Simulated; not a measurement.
Mean-square displacements in Al2O3 (corundum), cell Al48O72, with the crystal as the starting point [in the run: mean temperature 1163 K (target 1170 K); density 3.72 g/cm³, volume +7 % from the start crystal's; mean pressure -0.4 GPa against a target of 0; Γ point only, which a denser mesh shifts by 0.0 GPa in pressure and 0.02 eV/Å in forces], at 1163 K. All values below come from PBE (plane waves, PAW).

```csv
t (ps),MSD Al (Å²),MSD O (Å²)
0.021,0.037,0.057
0.032,0.065,0.085
0.048,0.088,0.085
0.073,0.083,0.068
0.111,0.063,0.066
0.168,0.062,0.065
0.254,0.060,0.065
0.383,0.067,0.069
0.578,0.062,0.065
0.870,0.063,0.065
1.312,0.060,0.064
1.978,0.064,0.066
2.983,0.063,0.067
4.500,0.060,0.064
```

Task: Do the atoms diffuse, and how far do they move about their mean positions?

Result: No diffusion is seen within 7.5 ps, and the crystal keeps its order. The plateau (mean over lags of 1.1 to 4.5 ps) is twice the mean-square displacement from the mean position: Al 0.062 Å², so about 0.18 Å rms; O 0.065 Å², so about 0.18 Å rms.
